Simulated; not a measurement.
Input for the program: R-CCSD(T)/aug-cc-pV(D+d)Z on PH3 (SMILES P) with ghost functions. Files ending in .json are basis or fitting sets from the Basis Set Exchange.

Input for the program:
```yaml
crystal:
  periodic: [false, false, false]
  atoms:
    - {symbol: P, position_ang: [-0.56684212, -0.29835991, 0.01333180]}
    - {symbol: H, position_ang: [-0.58361904, -0.45658867, -1.39713264]}
    - {symbol: H, position_ang: [-1.60489288, 0.66495998, 0.01556247]}
    - {symbol: H, position_ang: [0.46467705, 0.67164931, -0.00980295]}
basis:
  gaussian:
    orbitals: aug-cc-pV_D+d_Z.json
    ghost_atoms:
      - {symbol: C, position_ang: [-0.53613394, -0.74342563, 3.83314807]}
      - {symbol: Cl, position_ang: [-0.53320458, 0.99395883, 3.37559184]}
      - {symbol: H, position_ang: [-0.54066501, -1.32820255, 2.91836115]}
      - {symbol: H, position_ang: [0.35818751, -0.94166853, 4.41577112]}
      - {symbol: H, position_ang: [-1.42764623, -0.93715070, 4.42159179]}
magnetization: {spin_polarized: false}
correlation: {method: ccsd_t, electrons: outside_noble_gas}
scf: {lower_state_search: off}
```

The log:

```
Functional definition: HF
[...]
these checks for a lower state are left out or cut short: stability, starts, cluster_reference, orbital_swaps, neighbouring_geometries, increment
integrals: 0.29 GiB planned
1134 factors; integrals over basis functions are off by at most 1.1e-3 eV
mean field: 0.28 GiB planned
mean field evaluation 1: about -9318.6999 eV, gradient 9.6e0 eV
mean field evaluation 2: about -9318.7001 eV, gradient 9.6e0 eV
mean field evaluation 4: about -9319.2876 eV, gradient 9.3e-1 eV
mean field evaluation 8: about -9319.2949 eV, gradient 3.0e-4 eV
mean field -9319.29489963 eV, -342.4777707164 hartree, gradient 4.3e-7 eV, S^2 0.000000; 0 other end points of the search recorded, 0 dependent functions left out
5 core orbitals not correlated
reference -9319.29489963 eV, -342.4777707164 hartree; 4, 4 occupied and 132, 132 virtual orbitals, 1134 factors
second order -3.87725819 eV of doubles, -0.00000000 eV of singles
coupled cluster: 0.80 GiB planned
cycle   1  -4.47442519 eV  change   -6.0e-1 eV  update   5.8e-2
cycle   2  -4.68349202 eV  change   -2.1e-1 eV  update   2.0e-2
cycle   3  -4.69297278 eV  change   -9.5e-3 eV  update   5.1e-3
cycle   4  -4.69171494 eV  change    1.3e-3 eV  update   1.6e-3
cycle   5  -4.69132106 eV  change    3.9e-4 eV  update   4.9e-4
cycle   6  -4.69126780 eV  change    5.3e-5 eV  update   1.5e-4
cycle   7  -4.69127468 eV  change   -6.9e-6 eV  update   5.7e-5
cycle   8  -4.69128310 eV  change   -8.4e-6 eV  update   2.0e-5
cycle   9  -4.69128231 eV  change    7.9e-7 eV  update   7.0e-6
perturbative correction -0.13122074 eV, -0.0048222734 hartree
Total energy: -9324.11740268 eV, -342.6549944347 hartree
Checks for a lower state left out: stability, starts, cluster_reference, orbital_swaps, neighbouring_geometries, increment
```

The run converged.

Cost: roughly 9 core-seconds.
